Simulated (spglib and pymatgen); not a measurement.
An unreduced description of a crystal follows.

```cif
data_Fe2Na12S8
_chemical_formula_sum 'Fe2 Na12 S8'
_space_group_name_H-M_alt 'P 1'
_space_group_IT_number 1
_cell_length_a 11.32728
_cell_length_b 8.94658
_cell_length_c 11.32728
_cell_angle_alpha 66.739
_cell_angle_beta 93.684
_cell_angle_gamma 37.831
loop_
_space_group_symop_operation_xyz
  'x, y, z'
loop_
_atom_site_label
_atom_site_type_symbol
_atom_site_fract_x
_atom_site_fract_y
_atom_site_fract_z
_atom_site_occupancy
Fe1 Fe 0.13618 0.59005 0.82108 1
Fe2 Fe 0.96952 0.09005 0.15441 1
Na1 Na 0.86942 0.37661 0.34088 1
Na2 Na 0.86942 0.81723 0.34088 1
Na3 Na 0.25044 0.61075 0.55117 1
Na4 Na 0.21873 0.70588 0.01946 1
Na5 Na 0.62360 0.30102 0.42433 1
Na6 Na 0.31003 0.93600 0.78149 1
Na7 Na 0.65531 0.20588 0.95604 1
Na8 Na 0.22255 0.31723 0.19401 1
Na9 Na 0.65531 0.80102 0.95604 1
Na10 Na 0.21873 0.11075 0.01946 1
Na11 Na 0.66316 0.43600 0.63462 1
Na12 Na 0.66316 0.87661 0.63462 1
S1 S 0.09895 0.91574 0.67686 1
S2 S 0.22073 0.98306 0.29864 1
S3 S 0.09895 0.48306 0.67686 1
S4 S 0.22073 0.55039 0.29864 1
S5 S 0.79706 0.92917 0.82108 1
S6 S 0.63040 0.42917 0.15441 1
S7 S 0.53162 0.05039 0.10953 1
S8 S 0.78806 0.41574 0.86597 1
```

Question: Find the space group, the conventional cell and the occupied Wyckoff positions.

Answer: Hexagonal, point group 6mm, Pearson symbol hP22; the primitive cell holds 22 atoms. Sites, in one of the equivalent choices of origin:

Space group P6₃mc (No. 186); a = b = 8.947 Å, c = 6.947 Å, α = β = 90.00°, γ = 120.00°

```
atom  site  symmetry       x       y       z
----  ----  --------  ------  ------  ------
Na      6c       .m.  0.2937  0.1469  0.0394
Na      6c       .m.  0.5317  0.0634  0.3687
Fe      2b       3m.  0.3333  0.6667  0.2529
S       6c       .m.  0.1891  0.3782  0.1459
S       2b       3m.  0.6667  0.3333  0.0920
```

Structure: Materials Project mp-9266, relaxed with DFT. Analysis: spglib and pymatgen, 0.01 Å.
